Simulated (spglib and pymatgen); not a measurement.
## SrIrO3 in Pnma

```cif
data_Ir4O12Sr4
_chemical_formula_sum 'Sr4 Ir4 O12'
_space_group_name_H-M_alt 'Pnma'
_space_group_IT_number 62
_space_group_name_Hall '-P 2ac 2n'
_cell_length_a 5.68887
_cell_length_b 7.94355
_cell_length_c 5.64168
_cell_angle_alpha 90.000
_cell_angle_beta 90.000
_cell_angle_gamma 90.000
loop_
_atom_site_label
_atom_site_type_symbol
_atom_site_symmetry_multiplicity
_atom_site_Wyckoff_symbol
_atom_site_fract_x
_atom_site_fract_y
_atom_site_fract_z
_atom_site_occupancy
Sr1 Sr 4 c 0.04165 0.25000 0.98990 1
Ir1 Ir 4 b 0.00000 0.00000 0.50000 1
O1 O 4 c 0.48439 0.25000 0.08273 1
O2 O 8 d 0.21227 0.54453 0.21171 1
```

Q: What layers does a cut along (011) meet, and what is the surface unit cell?

A: Surface mesh 5.689 Å × 9.743 Å, angle 90.0°, area 55.43 Å². The stacking repeats (up to a lateral shift) every 4.600 Å. Layers (atoms within 0.1 Å grouped), per mesh:

| layer | height (Å) | atoms | formal charge | gap to next (Å) |
|---|---|---|---|---|
| 1 | 0.00 | O2 | -4 | 0.42 |
| 2 | 0.42 | O2 Sr2 | 0 | 0.34 |
| 3 | 0.76 | O2 | -4 | 0.77 |
| 4 | 1.53 | Ir2 | +8 | 0.77 |
| 5 | 2.30 | O2 | -4 | 0.34 |
| 6 | 2.64 | Sr2 O2 | 0 | 0.42 |
| 7 | 3.06 | O2 | -4 | 0.77 |
| 8 | 3.83 | Ir2 | +8 | 0.77 |

With formal charges Sr +2, Ir +4, O -2: the layers are charged, but a repeat unit that starts at layer 2 has no dipole, Tasker type II (non-polar for that cut).

Structure: Materials Project mp-1105160, relaxed with DFT. By spglib and pymatgen, symprec 0.01 Å.
